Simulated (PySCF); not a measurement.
Gas-phase reaction: 3 CH3 + 2 H2CSiH2 ⇌ CH3SiH2 + Si(CH3)4

Energies from PySCF, thermal terms from the rigid-rotor harmonic-oscillator model, ideal gas at 1 bar. † marks an energy on the PBE0/def2-TZVP geometry and frequencies; other levels use their own. 6-31G* has spherical d functions here. Open shells (unrestricted): CH3 (multiplicity 2), CH3SiH2 (multiplicity 2); the rest are closed-shell singlets. H2CSiH2, CH3SiH2: computed as isolated molecules; such fragments, hydroxides, amides, oligomers or adducts are transient or little studied in the gas. The harmonic model lacks anharmonicity and excited electronic states, which grow with temperature; levels with a mode under 35 cm⁻¹ are left out. Internal rotation in CH3SiH2, Si(CH3)4 is treated as a harmonic vibration of one conformer, which makes the entropy rough.

```csv
level,"ΔE electronic, kJ","ΔH°(298 K), kJ","ΔS°(298 K), J/K","ΔG°(2500 K), kJ"
BLYP/def2-TZVP†,-849,-789,-449,295
HF/6-31G*,-823,-755,-462,379
HF/def2-TZVP†,-787,-727,-449,356
ωB97M-V/def2-TZVP†,-975,-914,-449,169
ωB97X-V/def2-TZVP†,-994,-933,-449,150
```
ΔH° is lowest at ωB97X-V/def2-TZVP† and highest at HF/def2-TZVP†. No reference value is set beside these.
